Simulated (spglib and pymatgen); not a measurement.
Bi3Sb in R3m

Space group R3m, hexagonal axes (No. 160); a = 4.4943 Å, b = 4.4943 Å, c = 24.2556 Å, α = 90.00°, β = 90.00°, γ = 120.00°

```tsv
atom	site	symmetry	x	y	z
Sb	3a	3m	0.0000	0.0000	0.3836
Bi	3a	3m	0.0000	0.0000	0.8845
Bi	3a	3m	0.0000	0.0000	0.1136
Bi	3a	3m	0.0000	0.0000	0.6183
```

In the conventional cell, repeated periodically, the Bi atom at (0.0000, 0.0000, 0.6183) of the first cell is removed; no atom relaxes.

Q: Which space group has the crystal after this change?

A: Trigonal, point group 3m (order 6, from 6), Pearson symbol hP11. Geometry alone; nothing is said of energy. Sites in one of the equivalent settings:

Space group P3m1 (No. 156); a = 4.494 Å, b = 4.494 Å, c = 24.256 Å, α = 90.00°, β = 90.00°, γ = 120.00°

```
atom  site  symmetry       x       y       z
----  ----  --------  ------  ------  ------
Sb      1b       3m.  0.3333  0.6667  0.0502
Bi      1c       3m.  0.6667  0.3333  0.2178
Bi      1a       3m.  0.0000  0.0000  0.1136
Bi      1b       3m.  0.3333  0.6667  0.2850
Sb      1a       3m.  0.0000  0.0000  0.3836
Bi      1b       3m.  0.3333  0.6667  0.5511
Bi      1c       3m.  0.6667  0.3333  0.4470
Sb      1c       3m.  0.6667  0.3333  0.7169
Bi      1a       3m.  0.0000  0.0000  0.8845
Bi      1b       3m.  0.3333  0.6667  0.7803
Bi      1c       3m.  0.6667  0.3333  0.9517
```

Coordinates from mp-1227319 of the Materials Project (computed, not measured). By spglib and pymatgen, symprec 0.01 Å.
